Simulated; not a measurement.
# VSi: Hubbard U from linear response

Wanted: U for V in VSi without fitting to experiment, with its cost and its spread between recipes.

Main program and level: unnamed code; functionals named at each step; plane waves, collinear spin, no spin–orbit coupling.

In doubt: warnings of the run leave room for a lower electronic state (steps 4, 7), so energies may not be the lowest and differences between runs may mislead.

### Step 1. The structure

Symmetry: P6_3/mmc, No. 194, hexagonal system. Conventional cell: a = 2.773 Å, b = 2.773 Å, c = 7.729 Å, α = 90.00°, β = 90.00°, γ = 120.00°. V has 6 Si at 2.51 Å and 6 V at 2.77 Å nearest. Si has 6 V at 2.51 Å and 6 Si at 2.77 Å nearest. invented: NiSn (P6_3/mmc) with V for Ni, Si for Sn. Farther neighbours are not listed.

This cell was built for the study (invented: NiSn (P6_3/mmc) with V for Ni, Si for Sn), not taken from an experiment; the compound need not form in this structure.

The cell was relaxed beforehand under PBEsol, from parallel moments.

### Step 2. The reference order

The response depends on the magnetic state, so a state is chosen first.

3 starts were run under PBE; the lowest per atom is taken, and its run is shown. Energies are taken at zero occupation width. All starts end non-magnetic.

input.yaml

```yaml
crystal:
  lattice:
    - [2.772718934, 0.0, 0.0]
    - [-1.386359467, 2.401245034, 0.0]
    - [0.0, 0.0, 7.729180824]
  atoms:
    - { symbol: V, position: [0.0, 0.0, 0.0], spin: 1.5 }
    - { symbol: V, position: [0.0, 0.0, 0.5], spin: 1.5 }
    - { symbol: Si, position: [0.333333333, 0.666666667, 0.25] }
    - { symbol: Si, position: [0.666666667, 0.333333333, 0.75] }
magnetization:
  spin_polarized: true
kpoints:
  mp_grid: { grid: [16, 16, 5] }
hamiltonian:
  xc: pbe
scf:
  occupations: { method: fermi_dirac, width: 0.09 }
output:
  eigenvalues: true
```

Started as:

```bash
dft run input.yaml --threads 4 --pin off --max-ram 8192MiB --backend cpu --events-out ev --progress --plain --runs-dir out
```

Numbers of over 12 decimals in the logs are rounded to 6 here.

What it wrote:

```text
Engine: dft, aarch64-unknown-linux-gnu
Pseudopotentials: kind: paw
Pseudopotential: V, paw, valence charge 13, recommended cutoff 420 eV (normal), V.paw
Pseudopotential: Si, paw, valence charge 4, recommended cutoff 420 eV (normal), Si.paw
Functional definition: PBE
  parameter kappa = 0.804
  parameter beta = 0.066725
  exchange = pbe_x(kappa = kappa, mu = beta*pi^2/3)
  correlation = pbe_c(beta = beta)
Crystal: 4 atoms, lattice volume = 51.461 Å³
Basis set: ecut = 420 eV, 1009 PW (Γ)
Bands: 23, of which v1, the nominal top of the filled ones, is band 17 counted from 1 (16 counted from 0)
Symmetry: 24 space group operations
Space group: P63/mmc (ITA 194), of the structure as read, at distance tolerance 3.7e-5 Å
Magnetic group: BNS 194.263 (UNI 1493), of the structure as read, at distance tolerance 3.7e-5 Å
k-points: 90 of 1280
Non-local potential: V, projectors of the file, l = 0: 3, l = 1: 2, l = 2: 3, l = 3: 1
Non-local potential: Si, projectors of the file, l = 0: 2, l = 1: 2, l = 2: 2
PAW form: soft (Blöchl's): semilocal exchange-correlation on the pseudo side does not see the compensation charge
PAW one-centre angular grid: V, 590 points (default); XC on 64 Gauss nodes
PAW one-centre angular grid: Si, 110 points (default); XC on 64 Gauss nodes
Initial density: superposition of atomic densities (chi_scale 0.1, normalization cell)
Starting moments: Σ|m| = 3 μB on 2 of 4 sites
Initial wavefunctions: pseudopotential atomic-orbital guess
Functional: x = pbe(κ = 0.804, μ = 0.219515), c = pbe(β = 0.066725)
[...]
SCF converged after 11 iterations
Magnetization: 0.0000 μB (17.0000 up, 17.0000 down)
Absolute magnetization: 0.0000 μB (∫|ρ↑−ρ↓|, with the PAW one-centre terms)
Spin contamination: 0.0000 ħ² per cell (⟨S²⟩ above its minimum at these occupations)
Per-site moments (μB) at R_I (Å): [(4.919907150401003e-7, 1.035073), (4.919907150631823e-7, 1.035073), (4.3142234060681467e-7, 1.035073), (4.3142234064602753e-7, 1.035073)]
Free energy (F): -7097.871275 eV
Harris-Foulkes:  -7097.871275 eV  (|F-HF|=1.91e-11)
Internal energy: -7097.787440 eV  (E = F + TS)
E sigma→0 (E₀):  -7097.829357 eV
Entropy (-TS):   -0.083835 eV (-20.959 meV/atom)
Fermi energy:    14.935475 eV
--- Per-component energies (eV) ---
  E_band       = -273.546988
  E_kinetic    = 762.650809
  E_local      = -2413.864243  (includes V_loc(G=0)·N_el)
  E_nonlocal   = -40.381936
  E_hartree    = 1125.124972
  E_xc         = -376.109653
  E_vxc        = -430.753371  (∫ρ·V_xc dr)
  E_paw        = -3251.484397  (= ΣΔE_a)
  E_vpaw       = -401.449094  (= ΣTr[D̂ρ^β])
  E_aug_tail   = 0.000539  (compensation charges beyond the density's cutoff)
  E_ewald      = -2903.723530
  E_smearing   = -0.083835  (= −TS)
  E_closure    = 0.000000  (closes the sum)
  Σ components = -7097.871275   (vs F -7097.871275, Δ=0.00e0)
--- Band table (eV; the first three rows and the last of 180) ---
  k-point 0 ↑: bands = [... 13 lower, 14.0388, 14.9532, 14.9532, 15.0657, 15.0657, 16.0374, 16.0374, 16.3741, ... 2 higher]
  k-point 1 ↑: bands = [... 13 lower, 13.9719, 14.9638, 14.9638, 15.0547, 15.0547, 16.0672, 16.0672, 16.3393, ... 2 higher]
  k-point 2 ↑: bands = [... 13 lower, 13.7697, 14.9916, 14.9916, 15.0263, 15.0263, 16.1472, 16.1472, 16.2510, ... 2 higher]
  k-point 89 ↓: bands = [... 13 lower, 11.1916, 12.3089, 12.4041, 13.7874, 13.8772, 16.5509, 16.7093, 16.8102, ... 2 higher]
```

The job ended after 6.1 s (4 threads of Arm Neoverse V1, shared host; peak memory 0.48 GiB).

In the SCF lines HF is the Harris–Foulkes energy and dr2 the Hartree energy of the density residual, in eV; the loop may stop once dr2 is under the threshold and the program's other checks hold. Hψ counts applications of the Hamiltonian.

```csv
start,atoms,final state,energy (meV an atom)
parallel ++,4,non-magnetic,0.0
compensated +−,4,non-magnetic,0.0
"compensated q=(0,0,1/2) +−+−",8,non-magnetic,0.1
```

No atom keeps a moment above 0.05 μB.

Spin density of the compensated +− start:

### Step 3. PBE

A run without U, to see what the plain functional makes of this start.

input.yaml

```yaml
crystal:
  lattice:
    - [2.772718934, 0.0, 0.0]
    - [-1.386359467, 2.401245034, 0.0]
    - [0.0, 0.0, 7.729180824]
  atoms:
    - { symbol: V, position: [0.0, 0.0, 0.0] }
    - { symbol: V, position: [0.0, 0.0, 0.5] }
    - { symbol: Si, position: [0.333333333, 0.666666667, 0.25] }
    - { symbol: Si, position: [0.666666667, 0.333333333, 0.75] }
kpoints:
  mp_grid: { grid: [17, 17, 6] }
hamiltonian:
  xc: pbe
scf:
  occupations: { method: fermi_dirac, width: 0.1 }
output:
  eigenvalues: true
magnetization:
  spin_polarized: false
```

What it wrote:

```text
[...]
Crystal: 4 atoms, lattice volume = 51.461 Å³
Basis set: ecut = 420 eV, 1009 PW (Γ)
Bands: 21, of which v1, the nominal top of the filled ones, is band 17 counted from 1 (16 counted from 0)
Symmetry: 24 space group operations
[...]
k-points: 132 of 1734
[...]
SCF iter   1: F=—  HF=-7097.883270 eV  |F-HF|=—  |Δ(HF+E_count)|=         —  Δρ=1.04e-2  dr2=3.02e-2  ethr=1.77e-3  ⟨swp⟩=5.2  Hψ=11850  notcnv=0
[...]
SCF iter   6: F=-7097.880898 eV  HF=-7097.880898 eV  |F-HF|=2.59e-8  |Δ(HF+E_count)|=   1.09e-7  Δρ=9.19e-6  dr2=4.12e-8  ethr=2.94e-10  ⟨swp⟩=1.3  Hψ=7309  notcnv=0
SCF 1 converged in 6 iterations: F = -7097.880898 eV  dr2 = 4.12e-8
[...]
SCF converged after 6 iterations
Free energy (F): -7097.880898 eV
[...]
Internal energy: -7097.776726 eV  (E = F + TS)
E sigma→0 (E₀):  -7097.828812 eV
Entropy (-TS):   -0.104173 eV (-26.043 meV/atom)
Fermi energy:    14.932005 eV
[...]
--- Band table (eV; the first three rows and the last of 132) ---
  k-point 0: bands = [... 13 lower, 14.0403, 14.9532, 14.9532, 15.0657, 15.0657, 16.0389, 16.0389, 16.3757]
  k-point 1: bands = [... 13 lower, 13.9937, 14.9607, 14.9607, 15.0580, 15.0580, 16.0597, 16.0597, 16.3511]
  k-point 2: bands = [... 13 lower, 13.8538, 14.9810, 14.9810, 15.0372, 15.0372, 16.1177, 16.1177, 16.2857]
  k-point 131: bands = [... 13 lower, 11.1196, 12.3568, 12.3568, 13.8258, 13.8258, 16.9042, 16.9042, 17.0143]
```

Run time: 1.9 s. Hardware: 4 threads; peak memory 0.41 GiB.

This step gave:

```yaml
magnetization: 0 μB
final_state: non-magnetic
```

Spin is switched off in this run, so a non-magnetic state is imposed, not found.

### Step 4. PBE, one cell

The cheapest recipe shifts the site in the one cell.

input.yaml, as its differences from that of step 3:

```diff
@@ -11,5 +11,8 @@
 kpoints:
-  mp_grid: { grid: [17, 17, 6] }
+  mp_grid: { grid: [11, 11, 4] }
 hamiltonian:
   xc: pbe
+  hubbard:
+    sites: [{ species: V, l: d, u_eff: linear-response }]
+    projectors: ortho-atomic
 scf:
```

What it wrote:

```text
[...]
davidson cushion auto → on  (block headroom 4 < Hubbard manifold empty extent 7; pin scf.eigensolver.cushion to override)
LR-U cycle 1: input U_eff = [0.000, 0.000] eV
Crystal: 4 atoms, lattice volume = 51.461 Å³
Basis set: ecut = 420 eV, 1009 PW (Γ)
Bands: 21, of which v1, the nominal top of the filled ones, is band 17 counted from 1 (16 counted from 0)
Symmetry: 24 space group operations
[...]
k-points: 48 of 484
[...]
iter 1 solved again at ethr=5.84e-3 eV; its pass at ethr=1.00e-1 eV (dr2=1.99e0 eV) is discarded
[...]
SCF iter  12: F=-7097.883610 eV  HF=-7097.883610 eV  |F-HF|=0.00e0  |Δ(HF+E_count)|=    0.00e0  Δρ=3.41e-8  dr2=6.04e-13  ethr=1.00e-12  ⟨swp⟩=2.0  Hψ=2148  notcnv=0
SCF 1 converged in 12 iterations: F = -7097.883610 eV  dr2 = 6.04e-13
[...]
Symmetry: 12 space group operations
k-points: 58 of 484
[...]
SCF 2 converged in 9 iterations: F = -7097.831836 eV  dr2 = 1.94e-12
[...]
LR-U cycle 1: largest |computed − input| of the U and V asked for = 7.0963 eV
LR-U result after 1 cycle(s), on one cell, whose images are shifted too, at d_alpha = 0.0125 eV:
  orbit [0, 1]: n₀ = 4.1427, χ₀ = -0.9653 eV⁻¹, χ = -0.1219 eV⁻¹, U = 7.096 eV (written back: yes)
Signs of the perturbation — each orbit's converged response is one sign's alone; on orbit [0, 1], the minus sign is not solved: the plus sign's trace and free energy read its response alike
[...]
SCF 3 converged in 16 iterations: F = -7080.886406 eV  dr2 = 2.55e-8
Following the negative reading down, search 1: the free energy F (with its fill's electron-count term) along its direction. At the converged state itself: F - F(close) = +5.457e-11 eV
  point 1 (+, 4.0e-4 eV away): F - F(close) = -5.691e-5 eV
  point 2 (+, 1.6e-3 eV away): F - F(close) = -2.539e-4 eV
  point 3 (+, 6.4e-3 eV away): F - F(close) = -1.161e-3 eV
  point 4 (+, 2.6e-2 eV away): F - F(close) = -6.056e-3 eV
  point 5 (+, 1.0e-1 eV away): F - F(close) = -4.117e-2 eV
  point 6 (+, 4.1e-1 eV away): F - F(close) = -2.474e-1 eV
  point 7 (+, 1.6e0 eV away): F - F(close) = -6.133e-1 eV
  point 8 (+, 6.6e0 eV away): F - F(close) = -6.586e-1 eV
  point 9 (+, 2.6e1 eV away): F - F(close) = +8.364e-1 eV
  point 10 (-, 4.1e-1 eV away): F - F(close) = -3.639e-2 eV
  point 11 (-, 1.6e0 eV away): F - F(close) = +4.799e-2 eV
[...]
SCF 4 converged in 8 iterations: F = -7081.663187 eV  dr2 = 7.02e-8
The result is that of the SCF that stage 1 started: 0.78 eV lower in free energy than the state whose close was followed first; 16 iterations were spent on what was left
SCF converged after 8 iterations
Free energy (F): -7081.663187 eV
[...]
Internal energy: -7081.599778 eV  (E = F + TS)
E sigma→0 (E₀):  -7081.631482 eV
Entropy (-TS):   -0.063408 eV (-15.852 meV/atom)
Fermi energy:    15.334765 eV
[...]
--- Band table (eV; the first three rows and the last of 48) ---
  k-point 0: bands = [... 13 lower, 12.4064, 15.3759, 15.3759, 15.4889, 15.4889, 17.9903, 17.9903, 18.4142]
  k-point 1: bands = [... 13 lower, 12.3205, 15.3921, 15.3921, 15.4719, 15.4719, 18.0460, 18.0460, 18.3448]
  k-point 2: bands = [... 13 lower, 12.2287, 15.4316, 15.4316, 15.4316, 15.4316, 18.1887, 18.1887, 18.1887]
  k-point 47: bands = [... 13 lower, 11.5107, 13.0575, 13.0575, 14.6581, 14.6581, 15.7529, 15.7529, 17.5515]
Occupation matrices written to <dir>
```

Elapsed: 10 s, on 4 threads; peak memory 0.43 GiB; 38 s of CPU time.

Site by site:

```csv
site,electrons,χ₀ (1/eV),χ (1/eV),U (eV)
V1 and 1 alike,4.143,-0.9653,-0.1219,7.10
```

For V1 the on-site elements alone give 1/χ₀ − 1/χ = 7.17 eV, the inverses of the full matrices 6.45 eV, and the program reports 7.10 eV, after an interpolation towards a dense mesh that it makes on unshifted meshes and on single cells of several shells. The state, moments and gap printed next belong to the closing SCF at this U.

Read from the output:

* magnetization: 0 μB
* final state: non-magnetic

U on V is 7.10 eV. All images of the site are shifted together here, so the value is not converged.

Spin is switched off in this run, so a non-magnetic state is imposed, not found.

### Step 5. PBE, q-mesh 3×3×1

A mesh of wavevectors stands for a supercell in which the shifted site is farther from its images.

input.yaml, as its differences from that of step 4:

```diff
@@ -11,3 +11,3 @@
 kpoints:
-  mp_grid: { grid: [11, 11, 4] }
+  mp_grid: { grid: [12, 12, 4] }
 hamiltonian:
@@ -17,2 +17,3 @@
     projectors: ortho-atomic
+    lr: { qmesh: [3, 3, 1] }
 scf:
```

What it wrote:

```text
[...]
LR-U cycle 1: input U_eff = [0.000, 0.000] eV
Crystal: 4 atoms, lattice volume = 51.461 Å³
Basis set: ecut = 420 eV, 1009 PW (Γ)
Bands: 21, of which v1, the nominal top of the filled ones, is band 17 counted from 1 (16 counted from 0)
Symmetry: 24 space group operations
[...]
k-points: 57 of 576
[...]
SCF iter  12: F=-7097.882970 eV  HF=-7097.882970 eV  |F-HF|=1.82e-12  |Δ(HF+E_count)|=  1.82e-12  Δρ=3.44e-8  dr2=5.84e-13  ethr=1.00e-12  ⟨swp⟩=2.0  Hψ=2552  notcnv=0
SCF 1 converged in 12 iterations: F = -7097.882970 eV  dr2 = 5.84e-13
[...]
LR-U reference ψ shed before the perturbed-orbit SCFs — 0.02 GiB of wavefunction and exchange-operator storage released
NSCF: frozen V_eff on 57 k-points
[...]
DFPT response loops at q = (0, 0.333333, 0) (fractional): preconditioner auto → Kerker (q_TF=auto, 2.546 Å⁻¹) (partly filled bands, converged f_vac=0.000); β = 1.00, the filter's whole step (`scf.mixing.beta` (0.50) is not read by the response loops under this deck's `scf.mixing.preconditioner`; to damp them name `kerker` or `kerker_dos`, under which they read `scf.mixing.beta`, and type it under 1.00, their step now; both keys bind the ground state too); Broyden in place of MSR1
[...]
LR-U cycle 1: largest |computed − input| of the U and V asked for = 5.2212 eV
LR-U result after 1 cycle(s), on the 3×3×1 q mesh at shift [0, 0, 0]:
[...]
q = [0.0000, 0.0000, 0.0000], weight 0.1111: sites [0] shifted on 69 pairs of k-points with 29 bands, 7 passes, the loops' stops and last bands leave some 3.6e-5 eV⁻¹ in χ
[...]
iteration 31: the SCF's residuals had fallen too slowly under its mixing. It goes on by minimising its free energy, and can end on another state than longer mixing would; under `scf.algorithm: density_mixing` no SCF does so, but by `scf.convergence.dm_fallback`
[...]
SCF 2 converged in 38 iterations: F = -7085.510820 eV  dr2 = 7.07e-9
SCF converged after 38 iterations
Free energy (F): -7085.510820 eV
[...]
Internal energy: -7085.425083 eV  (E = F + TS)
E sigma→0 (E₀):  -7085.467951 eV
Entropy (-TS):   -0.085737 eV (-21.434 meV/atom)
Fermi energy:    15.191473 eV
[...]
--- Band table (eV; the first three rows and the last of 57) ---
  k-point 0: bands = [... 13 lower, 13.0898, 15.2232, 15.2232, 15.3337, 15.3337, 17.2091, 17.2091, 17.5958]
  k-point 1: bands = [... 13 lower, 13.0349, 15.2390, 15.2390, 15.3171, 15.3171, 17.2608, 17.2608, 17.5337]
  k-point 2: bands = [... 13 lower, 12.8699, 15.2777, 15.2777, 15.2777, 15.2777, 17.3921, 17.3921, 17.3921]
  k-point 56: bands = [... 13 lower, 10.7131, 12.8211, 12.8211, 14.3405, 14.3405, 16.3238, 16.3238, 17.2625]
Occupation matrices written to <dir>
```

Run time: 57 s. Hardware: 4 threads; peak memory 0.99 GiB.

Site by site:

```csv
site,electrons,χ₀ (1/eV),χ (1/eV),U (eV)
V1 and 1 alike,4.143,-1.676,-0.1739,5.22
```

For V1 the on-site elements alone give 1/χ₀ − 1/χ = 5.15 eV, the inverses of the full matrices 5.16 eV, and the program reports 5.22 eV, after an interpolation towards a dense mesh that it makes on unshifted meshes and on single cells of several shells. The state, moments and gap printed next belong to the closing SCF at this U.

Read from the output:

```
magnetization : 0 μB
final state   : non-magnetic
```

U on V is 5.22 eV here against 7.10 eV (-26 %) in the run that differs in the way the response is sampled and in its k-mesh (PBE, one cell), at 5.8 times its CPU time.

Spin is switched off in this run, so a non-magnetic state is imposed, not found.

### Step 6. PBE, shifted q-mesh 3×3×1

A mesh of wavevectors stands for a supercell in which the shifted site is farther from its images; shifted off q = 0, it leaves out the wavevector at which all images move together.

input.yaml, as its differences from that of step 5:

```diff
@@ -17,3 +17,3 @@
     projectors: ortho-atomic
-    lr: { qmesh: [3, 3, 1] }
+    lr: { qmesh: [3, 3, 1], qmesh_shift: [0.5, 0.5, 0.5] }
 scf:
```

What it wrote:

```text
[...]
LR-U cycle 1: input U_eff = [0.000, 0.000] eV
Crystal: 4 atoms, lattice volume = 51.461 Å³
Basis set: ecut = 420 eV, 1009 PW (Γ)
Bands: 21, of which v1, the nominal top of the filled ones, is band 17 counted from 1 (16 counted from 0)
Symmetry: 24 space group operations
[...]
k-points: 57 of 576
[...]
--- Band table (eV; the first three rows and the last of 57) ---
  k-point 0: bands = [... 13 lower, 13.0641, 15.2273, 15.2273, 15.3378, 15.3378, 17.2319, 17.2319, 17.6196]
  k-point 1: bands = [... 13 lower, 13.0108, 15.2431, 15.2431, 15.3212, 15.3212, 17.2838, 17.2838, 17.5573]
  k-point 2: bands = [... 13 lower, 12.8505, 15.2818, 15.2818, 15.2818, 15.2818, 17.4153, 17.4153, 17.4153]
  k-point 56: bands = [... 13 lower, 10.7177, 12.8277, 12.8277, 14.3511, 14.3511, 16.3059, 16.3059, 17.2712]
Occupation matrices written to <dir>
[key lines of the parts left out:]
SCF converged after 37 iterations
Free energy (F): -7085.408011 eV
Fermi energy:    15.194165 eV
```

The job ended after 2 min (4 threads; peak memory 1.5 GiB; 7.6 min of CPU time).

Bare and screened response, and U:

```csv
site,electrons,χ₀ (1/eV),χ (1/eV),U (eV)
V1 and 1 alike,4.143,-1.711,-0.1735,5.27
```

For V1 the on-site elements alone give 1/χ₀ − 1/χ = 5.18 eV, the inverses of the full matrices 5.27 eV, and the program reports 5.27 eV. The state, moments and gap printed next belong to the closing SCF at this U.

Read from the output:

| Quantity | Value |
| --- | --- |
| magnetization | 0 μB |
| final state | non-magnetic |

U on V is 5.27 eV here against 5.22 eV (+0.9 %) in the run that differs in the way the response is sampled alone (PBE, q-mesh 3×3×1), at 2.1 times its CPU time. Only one of the two values carries the program's interpolation, which is part of the difference.

Spin is switched off in this run, so a non-magnetic state is imposed, not found.

### Step 7. PBE, one cell, self-consistent

The one-shot value comes from a state without U, which may be far from the corrected one. Cycling feeds each U back until it stands.

input.yaml, the sections that differ from step 6:

```yaml
kpoints:
  mp_grid: { grid: [11, 11, 4] }
hamiltonian:
  xc: pbe
  hubbard:
    sites: [{ species: V, l: d, u_eff: self-consistent }]
    projectors: ortho-atomic
    lr: { max_cycles: 12 }
# crystal, scf, output, magnetization: as in step 6
```

What it wrote:

```text
[...]
LR-U cycle 1: input U_eff = [0.000, 0.000] eV
Crystal: 4 atoms, lattice volume = 51.461 Å³
Basis set: ecut = 420 eV, 1009 PW (Γ)
Bands: 21, of which v1, the nominal top of the filled ones, is band 17 counted from 1 (16 counted from 0)
Symmetry: 24 space group operations
[...]
k-points: 48 of 484
[...]
--- Band table (eV; the first three rows and the last of 48) ---
  k-point 0: bands = [... 13 lower, 12.4064, 15.3764, 15.3764, 15.4894, 15.4894, 17.9928, 17.9928, 18.4169]
  k-point 1: bands = [... 13 lower, 12.3198, 15.3926, 15.3926, 15.4724, 15.4724, 18.0486, 18.0486, 18.3474]
  k-point 2: bands = [... 13 lower, 12.2267, 15.4321, 15.4321, 15.4321, 15.4321, 18.1913, 18.1913, 18.1913]
  k-point 47: bands = [... 13 lower, 11.5105, 13.0583, 13.0583, 14.6592, 14.6592, 15.7511, 15.7511, 17.5524]
Occupation matrices written to <dir>
[key lines of the parts left out:]
SCF converged after 8 iterations
Free energy (F): -7081.651674 eV
Fermi energy:    15.335244 eV
```

Elapsed: 17 s, on 4 threads; peak memory 0.43 GiB.

U by cycle:

```csv
cycle,U put in (eV),largest change (eV)
1,0,7.1
2,7.10,0.0054
```

Bare and screened response, and U:

```csv
site,electrons,χ₀ (1/eV),χ (1/eV),U (eV)
V1 and 1 alike,4.038,-1.041,-0.1229,7.10
```

For V1 the on-site elements alone give 1/χ₀ − 1/χ = 7.18 eV, the inverses of the full matrices 6.38 eV, and the program reports 7.10 eV, after an interpolation towards a dense mesh that it makes on unshifted meshes and on single cells of several shells. The state, moments and gap printed next belong to the closing SCF at this U.

Read from the output:

```yaml
magnetization: 0 μB
final_state: non-magnetic
```

U on V is 7.10 eV here against 7.10 eV (+0.1 %) in the run that differs in self-consistency alone (PBE, one cell), at 1.7 times its CPU time. Both come from one cell, whose images are shifted too.

Spin is switched off in this run, so a non-magnetic state is imposed, not found.

The run warns that the state on which the response was measured is in doubt.

(Continued in part 2 of 2.)

[Logs and program files are shortened in this print: banners, set-up blocks, solver, clock and traceback lines can be left out without a mark of their own.]

[Logs are printed without paths, hosts, clocks, repeated set-up lines and the standing remarks that a program may print on its own settings, such as how far it seeks lower states.]

[Hosts, paths, dates, database ids (printed as entryN), source tags and the programs' standing remarks are cut or masked in the printed files.]

[Where a cell is said to come from a database of computed structures, the database is the Materials Project.]
